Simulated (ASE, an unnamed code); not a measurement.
One thermal frame of Al, cell Al108, held well above this temperature first [in the CHGNet run: it was liquid; mean temperature 1207 K (target 1170 K); density 2.24 g/cm³, volume +20 % from the start crystal's], 1170 K, computed in the unnamed code (plane waves, PAW) at several levels on the same positions and k-sampling (one point, (1/4, 1/4, 1/4)); no spin polarisation or spin-orbit coupling.

The frame comes from MD with CHGNet (ASE). The base level is PBE (cutoff 420 eV), whose static pressure on this k-sampling is -0.4 GPa. On the run's last frame a denser k-mesh moved the forces by 0.054 eV/Å rms, the static pressure by 0.04 GPa and the free energy by -5 meV/atom, which is about how far such values are converged. That check is the base level's. Differences between levels on one k-sampling err less than the absolute values. Cutoffs of the other levels: 500 eV for r2SCAN, the files' default (420 eV for most) otherwise. Volume per atom 19.96 Å³.

```tsv
level	static pressure less the base's (GPa)	rms force change from the base (eV/Å)	cost
PBE	0	0	(base)
r2SCAN	-1.4	0.05	very roughly 2.3 core-minutes
```

The unnamed code is a quantum-chemistry and plane-wave program.
